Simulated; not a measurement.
## Habitual settings against a tight run: Mg₆ZrCd (P1, 8 atoms in the cell)

Self-consistent single point.

```
CELL_PARAMETERS angstrom
      5.03438     0.00000     0.00000
      0.00000     3.20467     5.55283
      0.00000    -3.20467     5.55283
ATOMIC_POSITIONS crystal
  Mg 0.00262 0.34121 0.82950
  Mg 0.99609 0.83756 0.31796
  Mg 0.99699 0.33505 0.32879
  Mg 0.49645 0.16448 0.66977
  Mg 0.49543 0.66956 0.16894
  Mg 0.50411 0.16785 0.17044
  Zr 0.00850 0.82214 0.83356
  Cd 0.49981 0.66215 0.68104
```

Computed with LDA (PW92), PAW files made with PBE (plane waves).

Base settings: basis.ecutwfc = 420 eV; kpoints.mp_grid.grid = 5 4 4; hamiltonian.xc = lda; hamiltonian.pseudopotentials = {kind: paw} (the program's default PAW files); scf.occupations.method = cold; scf.occupations.width = 0.05 eV.

Tight run (finer mesh or higher cutoff; not a proven limit): basis.ecutwfc: 420 eV → 590 eV; kpoints.mp_grid.grid: 5 4 4 → 7 6 6; scf.convergence.dr2_threshold: default (1e-07 eV) → 1e-09 eV. It gave Fermi level (on the code's own zero) 7.52 eV; pressure -3.21 GPa; largest force (vector length) 0.412 eV/Å.

Quick runs, as changes from the base:
- A: the base itself
- B: basis.ecutwfc: 420 eV → 250 eV; kpoints.mp_grid.grid: 5 4 4 → 3 3 3; scf.occupations.method: cold → methfessel_paxton; scf.occupations.width: 0.05 eV → 0.5 eV
- C: basis.ecutwfc: 420 eV → 250 eV; kpoints.mp_grid.grid: 5 4 4 → 1 1 1; hamiltonian.xc: lda → pbesol; scf.convergence.dr2_threshold: default (1e-07 eV) → 0.0001 eV [PBEsol]
- D: basis.ecutwfc: 420 eV → 335 eV; kpoints.mp_grid.grid: 5 4 4 → 2 2 2; hamiltonian.xc: lda → pbesol; scf.occupations.method: cold → gaussian; scf.occupations.width: 0.05 eV → 0.136 eV; kpoints.mp_grid.shift: default → 0.5 0.5 0.5 [PBEsol]
- E: basis.ecutwfc: 420 eV → 210 eV; kpoints.mp_grid.grid: 5 4 4 → 2 2 2; hamiltonian.xc: lda → pbesol; scf.convergence.dr2_threshold: default (1e-07 eV) → 0.0001 eV [PBEsol]
- F: basis.ecutwfc: 420 eV → 210 eV; kpoints.mp_grid.grid: 5 4 4 → 4 4 4; scf.occupations.method: cold → fermi_dirac; scf.occupations.width: 0.05 eV → 0.272 eV

Energies are extrapolated to zero smearing width, which holds to low order in the width alone.

Dashes: energy of C, D, E, another energy zero.

† marks runs with another functional, U, potentials or spin treatment: their distance from the tight run is not a convergence error alone.

The count of work is k-points × plane waves × bands × iterations; it is no time. 

Pressures in the table are the program's without its Pulay estimate, at a fixed set of plane waves; the tight run's value above holds the estimate.

The starting cell comes from a database of computed structures (which also holds hypothetical and non-ambient phases and stackings), without a prior relaxation at this level. Its atoms were displaced at random from the sites of space group no. 38. In the base run, with a pressure of about -3 GPa the cell is away from its equilibrium volume at this level.

```csv
run,energy less tight (meV/atom),pressure less tight (GPa),largest miss in a force vector (eV/Å),count of work / tight
A,5.5,0.07,0.055,0.16
B,367.9,-17.79,0.026,0.026
C†,–,-12.34,0.382,0.0024
D†,–,1.80,0.163,0.011
E†,–,-73.52,0.202,0.0085
F,1826.7,-73.76,0.174,0.054
```

Among the runs at the tight run's level, the energy misses run from 5.5 to 1826.7 meV/atom.

Keys are those of the program.
